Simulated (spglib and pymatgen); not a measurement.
```cif
data_Co4Er4Si12
_chemical_formula_sum 'Er4 Co4 Si12'
_space_group_name_H-M_alt 'Cmmm'
_space_group_IT_number 65
_space_group_name_Hall '-C 2 2'
_cell_length_a 3.92065
_cell_length_b 21.03994
_cell_length_c 3.93944
_cell_angle_alpha 90.000
_cell_angle_beta 90.000
_cell_angle_gamma 90.000
loop_
_atom_site_label
_atom_site_type_symbol
_atom_site_symmetry_multiplicity
_atom_site_Wyckoff_symbol
_atom_site_fract_x
_atom_site_fract_y
_atom_site_fract_z
_atom_site_occupancy
Er1 Er 4 j 0.50000 0.16887 0.50000 1
Co1 Co 4 i 0.00000 0.10937 0.00000 1
Si1 Si 4 j 0.50000 0.44385 0.50000 1
Si2 Si 4 i 0.00000 0.21586 0.00000 1
Si3 Si 4 i 0.00000 0.44368 0.00000 1
```

Problem. What layers does a cut along (001) meet, and what is the surface unit cell?

Solution. Surface mesh 3.921 Å × 10.701 Å, angle 100.6°, area 41.25 Å². The stacking repeats (up to a lateral shift) every 3.939 Å. Layers (atoms within 0.1 Å grouped), per mesh:

```json
[
 {"layer": "1", "height (Å)": "0.00", "atoms": "Co2 Si4", "gap to next (Å)": "1.97"},
 {"layer": "2", "height (Å)": "1.97", "atoms": "Er2 Si2", "gap to next (Å)": "1.97"}
]
```

Structure: Materials Project mp-1205515, relaxed with DFT. Analysis: spglib and pymatgen, 0.01 Å.
